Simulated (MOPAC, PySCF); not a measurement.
The scaffold SiH2(OH)-X carries different groups X. Gas-phase values, no solvent. One relaxed conformer stands for each flexible species; it need not be the lowest. Strings in code marks are SMILES.

Quantity: vertical ionisation energy (energy after one electron is removed minus that of the parent at the parent's geometry), in eV.

Level 1: PBE0-D4/def2-TZVP (PySCF)
Level 2: minus the HOMO energy of B3LYP-D3(BJ)/def2-TZVP // PBE0-D4/def2-TZVP (PySCF)
Level 3: minus the HOMO energy of PM7 // PBE0-D4/def2-TZVP (MOPAC)
Level 4: HF/6-31G* // PBE0-D4/def2-TZVP (PySCF)

```tsv
species	level 1	level 2	level 3	level 4
`O[SiH2][SiH3]` (H–O–Si–Si torsion 59°)	9.94	7.67	10.49	9.62
`O[SiH2][AlH2]`	9.29	7.05	10.36	8.89
`OC[SiH2]O`	9.81	7.32	10.35	9.40
`O[SiH2]Br` (H–O–Si–Br torsion 58°)	10.73	8.16	10.52	10.14
`CN[SiH2]O` (C–N–Si–O torsion 83°, N–Si–O–H torsion -73°)	9.17	6.75	9.21	8.05
`CO[SiH2]O` (C–O–Si–O torsion -164°, O–Si–O–H torsion 56°)	10.36	7.94	10.80	9.77
`O[SiH2][SeH]` (H–O–Si–Se torsion 47°, O–Si–Se–H torsion -98°)	9.54	7.02	8.65	8.59
`N[SiH2]O`	10.30	7.52	10.12	8.84
```
